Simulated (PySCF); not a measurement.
Gas-phase reaction: 2 TaOF₃ + 3 Cl₂ = 2 TaOCl₃ + 3 F₂

Method: PySCF energies (xtb for GFN2) plus ideal-gas RRHO corrections (1 bar). † marks an energy on the PBE0/def2-TZVP geometry and frequencies; other levels use their own. CCSD(T) freezes the core. All species are closed-shell singlets. B3LYP is the form with VWN-RPA correlation. Ta: scalar-relativistic def2 core potential, no spin-orbit coupling. TaOF₃: computed as isolated molecules; such fragments, hydroxides, amides, oligomers or adducts are transient or little studied in the gas. CCSD(T) isn't extrapolated to the basis-set limit. Warning, large T1 diagnostic: TaOF₃ (CCSD(T)/def2-SVP†).

```
level               ΔH°(298 K), kJ
------------------  --------------
B3LYP/def2-TZVP†               [?]
CCSD(T)/def2-SVP†             1070
GFN2-xTB                       [?]
M06-2X/def2-TZVP†             1167
PBE/def2-SVP                  1080
PBE/def2-TZVP†                1114
PBE0/def2-QZVP†               1176
PBE0/def2-SVP†                 [?]
ωB97M-V/def2-TZVP†             [?]
ωB97X-V/def2-TZVP†            1152
```

**Question.** Some entries are withheld; supply them.

**Answer.** 
- B3LYP/def2-TZVP†, ΔH°(298 K), kJ: 1169
- GFN2-xTB, ΔH°(298 K), kJ: 909
- PBE0/def2-SVP†, ΔH°(298 K), kJ: 1092
- ωB97M-V/def2-TZVP†, ΔH°(298 K), kJ: 1156
